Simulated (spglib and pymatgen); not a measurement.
Simulated powder pattern, Cu Kα1, λ = 1.54056 Å (kinematic, ideal powder, no thermal factors, no anomalous dispersion; the 14 strongest lines at most, above 1 %, up to 2θ = 90°):

```
2θ (°)  I/Imax (%)
------  ----------
13.91           15
26.09          100
26.77           37
28.02           22
32.92           86
33.37           36
33.96           25
38.14           25
47.21           16
48.35           18
51.56           21
53.15           18
59.35           15
67.28           17
```

Question: Pick the candidate that matches the pattern.
(A) Ba2Sn, Pnma (No. 62), a = 8.8649 Å, b = 5.6897 Å, c = 10.6843 Å, α = β = γ = 90.00°
(B) BaSn, Cmcm (No. 63), a = 5.3661 Å, b = 12.7258 Å, c = 4.7151 Å, α = β = γ = 90.00°
(C) BaSn2, P-3m1 (No. 164), a = b = 4.7138 Å, c = 5.6435 Å, α = β = 90.00°, γ = 120.00°
(D) SnS2, P-3m1 (No. 164), a = b = 3.6743 Å, c = 6.2288 Å, α = β = 90.00°, γ = 120.00°

Answer: B, BaSn, Cmcm (No. 63), a = 5.3661 Å, b = 12.7258 Å, c = 4.7151 Å, α = β = γ = 90.00°

Other candidates: BaSn2, DFT-relaxed, Materials Project mp-567510; SnS2, DFT-relaxed, Materials Project mp-1170; Ba2Sn, DFT-relaxed, Materials Project mp-1981.

Coordinates from mp-872 of the Materials Project (computed, not measured). (spglib and pymatgen; tolerance 0.01 Å.)
